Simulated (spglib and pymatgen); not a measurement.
Simulated powder pattern, Cu Kα, λ = 1.54184 Å (kinematic, ideal powder, no thermal factors, no anomalous dispersion; the 14 strongest lines at most, above 1 %, up to 2θ = 90°):

| 2θ (°) | I/Imax (%) |
|---|---|
| 29.05 | 8.9 |
| 32.23 | 100 |
| 32.54 | 16 |
| 33.68 | 7.0 |
| 39.10 | 17 |
| 40.12 | 16 |
| 43.33 | 6.6 |
| 51.76 | 8.5 |
| 52.58 | 8.1 |
| 57.27 | 11 |
| 57.87 | 5.2 |
| 66.55 | 12 |
| 67.43 | 7.5 |
| 67.95 | 11 |

**Question.** To which candidate does the pattern belong?
A) Pr3Sn, Pm-3m (No. 221), a = b = c = 4.9829 Å, α = β = γ = 90.00°
B) Mg2Sn, Fm-3m (No. 225), a = b = c = 6.7603 Å, α = β = γ = 90.00°
C) SnS, Cmcm (No. 63), a = 4.0904 Å, b = 11.7962 Å, c = 4.0903 Å, α = β = γ = 90.00°
D) PrSn2, Cmmm (No. 65), a = 4.4953 Å, b = 16.5084 Å, c = 4.6075 Å, α = β = γ = 90.00°

**Answer.** D, PrSn2, Cmmm (No. 65), a = 4.4953 Å, b = 16.5084 Å, c = 4.6075 Å, α = β = γ = 90.00°

Other candidates: SnS, DFT-relaxed, Materials Project mp-559676; Mg2Sn, DFT-relaxed, Materials Project mp-2343; Pr3Sn, DFT-relaxed, Materials Project mp-571188.

The structure is the DFT-relaxed one (GGA, GGA+U or r2SCAN) of Materials Project entry mp-1025069. Worked out with spglib and pymatgen to 0.01 Å.
